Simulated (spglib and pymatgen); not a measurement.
Simulated powder pattern, Cu Kα, λ = 1.54184 Å (kinematic, ideal powder, no thermal factors, no anomalous dispersion; the 14 strongest lines at most, above 1 %, up to 2θ = 90°):

```csv
2θ (°),I/Imax (%)
28.18,11
33.04,100
44.85,97
49.88,67
58.28,1.1
60.45,17
61.14,17
69.31,25
71.95,7.1
82.09,7.2
82.70,14
```

### Question
To which candidate does the pattern belong?
(A) NiSe2, Pnnm (No. 58), a = 4.8922 Å, b = 5.9887 Å, c = 3.6499 Å, α = β = γ = 90.00°
(B) NiSe, P6₃/mmc (No. 194), a = b = 3.6563 Å, c = 5.2495 Å, α = β = 90.00°, γ = 120.00°
(C) SiSe2, P2₁/c (No. 14), a = 6.5028 Å, b = 17.3336 Å, c = 6.2540 Å, α = γ = 90.00°, β = 101.41°
(D) SiNi, P2₁3 (No. 198), a = b = c = 4.5037 Å, α = β = γ = 90.00°

### Answer
B, NiSe, P6₃/mmc (No. 194), a = b = 3.6563 Å, c = 5.2495 Å, α = β = 90.00°, γ = 120.00°

Other candidates: NiSe2, DFT-relaxed, Materials Project mp-1071078; SiSe2, DFT-relaxed, Materials Project mp-1250007; SiNi, DFT-relaxed, Materials Project mp-1095177.

Structure: Materials Project mp-662, relaxed with DFT. By spglib and pymatgen, symprec 0.01 Å.
